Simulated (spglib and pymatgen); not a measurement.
This cell was written in a non-standard basis with a shifted origin.

```
CELL_PARAMETERS angstrom
     -3.84000    -3.84000    16.30976
      0.00000    -7.68000    32.61953
     -3.84000    11.52000   -16.30976
ATOMIC_POSITIONS crystal
  In 0.35392 0.34083 0.36331
  In 0.65270 0.70625 0.06453
  In 0.04881 0.18254 0.66842
  In 0.37243 0.34083 0.88182
  In 0.70781 0.86454 0.00942
  In 0.50331 0.52354 0.21392
  In 0.29839 0.87785 0.88182
  In 0.00331 0.02354 0.71392
  In 0.18972 0.16923 0.52751
  In 0.63419 0.70625 0.54602
  In 0.00331 0.02354 0.21392
  In 0.00331 0.52354 0.21392
  In 0.95781 0.86454 0.75942
  In 0.29881 0.18254 0.41842
  In 0.81690 0.87785 0.90033
  In 0.70823 0.16923 0.54602
  S  0.06839 0.37149 0.64884
  S  0.90254 0.69091 0.29191
  S  0.76613 0.01815 0.46460
  S  0.46012 0.67559 0.80089
  S  0.10408 0.35617 0.13593
  S  0.05852 0.87895 0.13593
  S  0.26749 0.51543 0.96324
  S  0.93671 0.16813 0.78052
  S  0.24049 0.02893 0.96324
  S  0.26074 0.51543 0.45649
  S  0.61217 0.82771 0.10506
  S  0.06991 0.87895 0.64732
  S  0.37256 0.21937 0.80089
  S  0.63406 0.82771 0.62695
  S  0.94810 0.16813 0.29191
  S  0.25938 0.01815 0.45785
  S  0.54650 0.37149 0.62695
  S  0.73913 0.53165 0.46460
  S  0.74588 0.53165 0.97135
  S  0.74724 0.02893 0.96999
  S  0.39445 0.21937 0.32278
  S  0.41393 0.69091 0.30330
  S  0.59269 0.35617 0.12454
  S  0.93823 0.67559 0.77900
```

Problem. What is the symmetry of this crystal? Give space group, standard cell and sites.

Solution. Tetragonal, point group 4/mmm, Pearson symbol tI80; the primitive cell holds 40 atoms. Sites, in one of the equivalent choices of origin:

Space group I4₁/amd, origin choice 1 (No. 141); a = b = 7.6800 Å, c = 32.6195 Å, α = β = γ = 90.00°

| atom | site | symmetry | x | y | z |
|---|---|---|---|---|---|
| In | 8e | 2mm. | 0.0000 | 0.0000 | 0.1705 |
| In | 16h | .m. | 0.2685 | 0.0000 | 0.0429 |
| In | 8d | .2/m. | 0.2500 | 0.0000 | 0.3750 |
| S | 16h | .m. | 0.0000 | 0.2281 | 0.0380 |
| S | 16h | .m. | 0.2386 | 0.0000 | 0.2970 |
| S | 16h | .m. | 0.2568 | 0.0000 | 0.1243 |

The structure is the DFT-relaxed one (GGA, GGA+U or r2SCAN) of Materials Project entry mp-22216. (spglib and pymatgen; tolerance 0.01 Å.)
